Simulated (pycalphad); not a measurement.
Source of the numbers: pycalphad with the COST 507 light-alloy database (1999); pressure 1 atm. The database dates from 1999; later assessments differ in places, in temperatures and in the compounds included. The system is extrapolated from its subsystems; higher-order compounds may be missing. Phase fractions are per mole of atoms.

Task: Give the equilibrium state of Al-0.96Mg-2.65Li-3.82Cu (at.%) at 460 K.

Result: FCC_A1, fraction 0.856, with 0.27 Mg, 0.35 Li, 0.02 Cu at.%; ALCULI_T1, fraction 0.084, with no Mg, 25.0 Li, 25.0 Cu at.%; ALCULI_TB, fraction 0.030, with no Mg, 8.0 Li, 32.0 Cu at.%; SPHASE, fraction 0.029, with 25.0 Mg, no Li, 25.0 Cu at.%.

Task: Give the equilibrium state of Al-0.96Mg-2.65Li-3.82Cu (at.%) at 740 K.

Result: FCC_A1, fraction 0.918, with 1.0 Mg, 2.2 Li, 1.3 Cu at.%; ALCULI_TB, fraction 0.082, with no Mg, 8.0 Li, 32.0 Cu at.%.

Database names, with the compositions (at.%) that they take in these runs: ALCULI_TB: Al 60 Cu 32 Li 8; ALCULI_T1: Al 50 Li 25 Cu 25; SPHASE: Al 50 Mg 25 Cu 25. FCC_A1 is fcc. An entry "none" or "no" means that the model of the phase leaves that element out.
